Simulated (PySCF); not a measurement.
Gas-phase reaction: 6 C₂H₃ (vinyl) → 3 C₃H₄ (allene) + C₃H₆ (cyclic)

Energies from PySCF (xtb for GFN2), thermal terms from the rigid-rotor harmonic-oscillator model, ideal gas at 1 bar. Table values come from the NASA 1993 polynomials. † marks an energy on the PBE0/def2-TZVP geometry and frequencies; other levels use their own. 6-31G* has spherical d functions here. Open shells (unrestricted): C₂H₃ (vinyl) (multiplicity 2); the rest are closed-shell singlets. GFN2 has no spin-polarisation term. B3LYP is the form with VWN-RPA correlation. The harmonic model lacks anharmonicity and excited electronic states, which grow with temperature; levels with a mode under 35 cm⁻¹ are left out. The table's entry may be an old estimate for C₂H₃ (vinyl) (not checked at source).

```csv
level,"ΔH°(298 K), kJ",minus table,"ΔG°(2000 K), kJ"
table,-1172.4,-,-308.6
B3LYP/6-31G*,-1154.6,17.8,-268.3
B3LYP/def2-TZVP†,-1113.1,59.3,-231.3
BLYP/def2-TZVP†,-1094.9,77.5,-213.1
GFN2-xTB,-1507.3,-334.9,-625.3
M06-2X/def2-TZVP†,-1186.4,-14.0,-304.6
PBE0/def2-SVP†,-1180.2,-7.8,-298.4
PBE0/def2-TZVP,-1155.8,16.6,-274.0
r2SCAN/def2-TZVP†,-1093.3,79.1,-211.5
LDA/def2-TZVP†,-1371.0,-198.6,-489.2
ωB97X-V/def2-TZVP†,-1186.7,-14.3,-304.9
```
